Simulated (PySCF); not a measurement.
C3H7Ga, SMILES C=[CH][GaH][CH3].

Geometry optimised at r2SCAN-D4/def2-SVP. The structure was generated by enumeration; whether it is a known compound was not checked. One conformer was computed; it need not be the lowest.

All values below come from r2SCAN/def2-TZVP (PySCF).

Computed frontier levels, gap, dipole moment and polarisability:
* **highest occupied level**: -6.75 eV
* **lowest empty level**: -2.06 eV
* **orbital gap**: 4.69 eV
* **dipole moment**: 0.60 D
* **quadrupole, principal values (traceless, Buckingham form, about the centre of nuclear charge)**: -2.25, 1.07, 1.18 D·Å
* **mean static polarisability**: 66.7 bohr³ (9.88 Å³)
* **polarisability, principal values**: 45.3, 63.0, 91.7 bohr³
